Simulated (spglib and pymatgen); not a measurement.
**LiLaBi2 in P4/nmm**

Space group P4/nmm, origin choice 1 (No. 129); a = 4.560 Å, b = 4.560 Å, c = 11.008 Å, α = 90.00°, β = 90.00°, γ = 90.00°

| atom | site | symmetry | x | y | z |
|---|---|---|---|---|---|
| Li | 2a | -4m2 | 0.0000 | 0.0000 | 0.0000 |
| La | 2c | 4mm | 0.0000 | 0.5000 | 0.2580 |
| Bi | 2c | 4mm | 0.5000 | 0.0000 | 0.1581 |
| Bi | 2b | -4m2 | 0.5000 | 0.5000 | 0.5000 |

### Question
How many optical modes are there at Γ, of which symmetry, and which show in IR and Raman spectra?

### Answer
Point group 4/mmm, 8 atoms in the primitive cell, 24 modes. Γ = 2A1g + 2B1g + 4Eg + 4A2u + 4Eu. Acoustic: A2u + Eu. IR active: 3A2u + 3Eu. Raman active: 2A1g + 2B1g + 4Eg. Silent: none. (Labels as in phonopy's character tables, standard setting.)

Structure: Materials Project mp-1095149, relaxed with DFT. (spglib and pymatgen; tolerance 0.01 Å.)
